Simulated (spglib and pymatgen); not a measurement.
# Tb2Si3Rh in P6₃/mmc

```cif
data_Rh4Si12Tb8
_chemical_formula_sum 'Tb8 Si12 Rh4'
_space_group_name_H-M_alt 'P63/mmc'
_space_group_IT_number 194
_space_group_name_Hall '-P 6c 2c'
_cell_length_a 8.14319
_cell_length_b 8.14319
_cell_length_c 7.97738
_cell_angle_alpha 90.000
_cell_angle_beta 90.000
_cell_angle_gamma 120.000
loop_
_atom_site_label
_atom_site_type_symbol
_atom_site_symmetry_multiplicity
_atom_site_Wyckoff_symbol
_atom_site_fract_x
_atom_site_fract_y
_atom_site_fract_z
_atom_site_occupancy
Tb1 Tb 2 b 0.00000 0.00000 0.25000 1
Tb2 Tb 6 h 0.50722 0.01445 0.25000 1
Si1 Si 12 k 0.33397 0.16698 0.00029 1
Rh1 Rh 4 f 0.33333 0.66667 0.02841 1
```

Question: Decompose the zone-centre vibrations into irreducible representations and say which are IR or Raman active.

Answer: Point group 6/mmm, 24 atoms in the primitive cell, 72 modes. Γ = 4A1g + 2A2g + 5B1g + B2g + 5E1g + 7E2g + A1u + 5A2u + 2B1u + 4B2u + 7E1u + 5E2u. Acoustic: A2u + E1u. IR active: 4A2u + 6E1u. Raman active: 4A1g + 5E1g + 7E2g. Silent: 2A2g + 5B1g + B2g + A1u + 2B1u + 4B2u + 5E2u. (Labels as in phonopy's character tables, standard setting.)

The structure is the DFT-relaxed one (GGA, GGA+U or r2SCAN) of Materials Project entry mp-17036. (spglib and pymatgen; tolerance 0.01 Å.)
